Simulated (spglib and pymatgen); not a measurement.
This cell was written in a non-standard basis with a shifted origin.

```cif
data_Mn6Na4O24P6
_chemical_formula_sum 'Mn6 Na4 O24 P6'
_space_group_name_H-M_alt 'P 1'
_space_group_IT_number 1
_cell_length_a 9.36509
_cell_length_b 8.79070
_cell_length_c 6.75000
_cell_angle_alpha 72.779
_cell_angle_beta 63.713
_cell_angle_gamma 75.089
loop_
_space_group_symop_operation_xyz
  'x, y, z'
loop_
_atom_site_label
_atom_site_type_symbol
_atom_site_fract_x
_atom_site_fract_y
_atom_site_fract_z
_atom_site_occupancy
Mn1 Mn 0.60397 0.85516 0.55733 1
Mn2 Mn 0.80977 0.50476 0.96563 1
Mn3 Mn 0.92237 0.17356 0.73893 1
Mn4 Mn 0.27277 0.96776 0.00263 1
Mn5 Mn 0.47857 0.61736 0.41093 1
Mn6 Mn 0.16017 0.29896 0.22933 1
Na1 Na 0.52697 0.22196 0.24843 1
Na2 Na 0.55557 0.25056 0.71983 1
Na3 Na 0.04127 0.73626 0.48413 1
Na4 Na 0.04127 0.73626 0.98413 1
O1 O 0.28547 0.06626 0.28053 1
O2 O 0.71377 0.06556 0.42733 1
O3 O 0.81277 0.76756 0.88673 1
O4 O 0.86477 0.23996 0.05853 1
O5 O 0.80457 0.69536 0.47443 1
O6 O 0.00997 0.96476 0.18953 1
O7 O 0.36877 0.40696 0.54093 1
O8 O 0.49467 0.63706 0.72053 1
O9 O 0.54497 0.55976 0.08253 1
O10 O 0.37127 0.98046 0.61353 1
O11 O 0.07257 0.50776 0.77873 1
O12 O 0.00037 0.49956 0.27143 1
O13 O 0.71197 0.06376 0.92913 1
O14 O 0.79707 0.40626 0.68773 1
O15 O 0.08217 0.97296 0.69683 1
O16 O 0.58787 0.83546 0.24773 1
O17 O 0.21777 0.23256 0.90973 1
O18 O 0.27797 0.77716 0.49383 1
O19 O 0.94207 0.18966 0.39353 1
O20 O 0.53757 0.91276 0.88573 1
O21 O 0.26977 0.70496 0.08153 1
O22 O 0.14047 0.28286 0.57473 1
O23 O 0.37057 0.40876 0.03913 1
O24 O 0.71127 0.49206 0.35473 1
P1 P 0.25777 0.95276 0.51763 1
P2 P 0.88457 0.11136 0.26553 1
P3 P 0.82477 0.51976 0.45063 1
P4 P 0.66617 0.89296 0.98393 1
P5 P 0.41637 0.57956 0.98433 1
P6 P 0.19797 0.36116 0.70273 1
```

Question: Determine the space group and list the independent atoms.

Answer: Monoclinic, point group 2/m, Pearson symbol mS80; the primitive cell holds 40 atoms. Sites, in one of the equivalent choices of origin:

Space group C2/c (No. 15); a = 12.1375 Å, b = 12.7196 Å, c = 6.7500 Å, α = γ = 90.00°, β = 115.39°

```tsv
atom	site	symmetry	x	y	z
Na	4e	2	0.0000	0.0143	0.2500
Na	4b	-1	0.0000	0.5000	0.0000
Mn	4e	2	0.0000	0.7315	0.2500
Mn	8f	1	0.2781	0.3408	0.3641
P	8f	1	0.2341	0.1092	0.1247
P	4e	2	0.0000	0.2835	0.2500
O	8f	1	0.0979	0.3612	0.2464
O	8f	1	0.2237	0.1771	0.3102
O	8f	1	0.3401	0.3364	0.1021
O	8f	1	0.0429	0.2129	0.4594
O	8f	1	0.3701	0.0986	0.1741
O	8f	1	0.1716	0.0009	0.1157
```

The structure is the DFT-relaxed one (GGA, GGA+U or r2SCAN) of Materials Project entry mp-1210501. Analysis: spglib and pymatgen, 0.01 Å.
